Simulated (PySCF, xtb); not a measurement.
Bonds broken one at a time in the series Al Cl-NH2. All species are isolated molecules in the gas phase. Strings in code marks are SMILES.

Quantity: homolytic bond dissociation enthalpy at 298 K (no spin–orbit term), in kcal/mol. Thermal and zero-point terms are GFN2-xTB rigid-rotor harmonic values (xtb).

A: N–Al bond of `[NH2][Al]([NH2])[NH2]`, giving `[NH2]` and `[NH2][Al][NH2]`
B: N–Al bond of `[NH2][Al]([Cl])[Cl]`, giving `[Cl][Al][Cl]` and `[NH2]`
C: Cl–Al bond of `[Cl][Al]([Cl])[Cl]`, giving `[Cl]` and `[Cl][Al][Cl]`

Rank these by homolytic bond dissociation enthalpy at 298 K (no spin–orbit term) (lowest first), as B3LYP/3-21G // r2SCAN-D4/def2-TZVP (PySCF) gives it.

C (94.0 kcal/mol), A (106.1 kcal/mol), B (109.9 kcal/mol)
